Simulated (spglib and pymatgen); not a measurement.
VH: a form to analyse

VH: cubic, a = 3.9275 Å, b = 3.9275 Å, c = 3.9275 Å, α = 90.00°, β = 90.00°, γ = 90.00°.

Q: Give the spacings of the planes (2 -2 3) and (-1 3 3) and the angle between them.

A: d(2 -2 3) = 0.953 Å, d(-1 3 3) = 0.901 Å, angle between normals 86.8°; both lie in the zone [-15 -9 4].

Q: Give the spacings of the planes (2 0 -1) and (001) and the angle between them.

A: d(2 0 -1) = 1.756 Å, d(001) = 3.928 Å, angle between normals 116.6°; both lie in the zone [0 -1 0].

Q: Give the spacings of the planes (-1 0 1) and (-1 1 2) and the angle between them.

A: d(-1 0 1) = 2.777 Å, d(-1 1 2) = 1.603 Å, angle between normals 30.0°; both lie in the zone [-1 1 -1].

Structure: Materials Project mp-1002114, relaxed with DFT. (spglib and pymatgen; tolerance 0.01 Å.)
